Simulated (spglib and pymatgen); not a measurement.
# Cs₂NaSbI₆ structure problem

```cif
data_Cs8I24Na4Sb4
_chemical_formula_sum 'Cs8 Na4 Sb4 I24'
_space_group_name_H-M_alt 'Fm-3m'
_space_group_IT_number 225
_space_group_name_Hall '-F 4 2 3'
_cell_length_a 12.40414
_cell_length_b 12.40414
_cell_length_c 12.40414
_cell_angle_alpha 90.000
_cell_angle_beta 90.000
_cell_angle_gamma 90.000
loop_
_atom_site_label
_atom_site_type_symbol
_atom_site_symmetry_multiplicity
_atom_site_Wyckoff_symbol
_atom_site_fract_x
_atom_site_fract_y
_atom_site_fract_z
_atom_site_occupancy
Cs1 Cs 8 c 0.25000 0.25000 0.25000 1
Na1 Na 4 b 0.50000 0.50000 0.50000 1
Sb1 Sb 4 a 0.00000 0.00000 0.00000 1
I1 I 24 e 0.00000 0.00000 0.24438 1
```

Task: List the strongest reflections for Cu Kα radiation (λ = 1.54184 Å).

Result: Simulated powder pattern, Cu Kα, λ = 1.54184 Å (kinematic, ideal powder, no thermal factors, no anomalous dispersion; the 30 strongest lines at most, above 1 %, up to 2θ = 90°):

```tsv
2θ (°)	I/Imax (%)	hkl
12.36	10	(111)
14.28	7.2	(200)
20.25	7.9	(220)
23.79	3.4	(311)
24.87	100	(222)
28.79	92	(400)
32.28	3.7	(420)
35.45	3.7	(422)
37.68	3.3	(511)+(333)
41.17	69	(440)
43.15	2.7	(531)
43.79	2.0	(442)+(600)
46.29	1.9	(620)
48.69	47	(622)
51.01	24	(444)
52.70	2.0	(551)+(711)
55.43	2.1	(642)
57.03	1.0	(553)+(731)
59.63	11	(800)
61.66	1.1	(644)+(820)
65.61	19	(662)
67.54	31	(840)
75.03	23	(844)
78.66	1.1	(862)+(10 2 0)
80.01	1.6	(951)+(773)
80.46	14	(10 2 2)+(666)
83.59	1.0	(953)
89.36	7.5	(880)
```

Coordinates from mp-1112140 of the Materials Project (computed, not measured). Worked out with spglib and pymatgen to 0.01 Å.
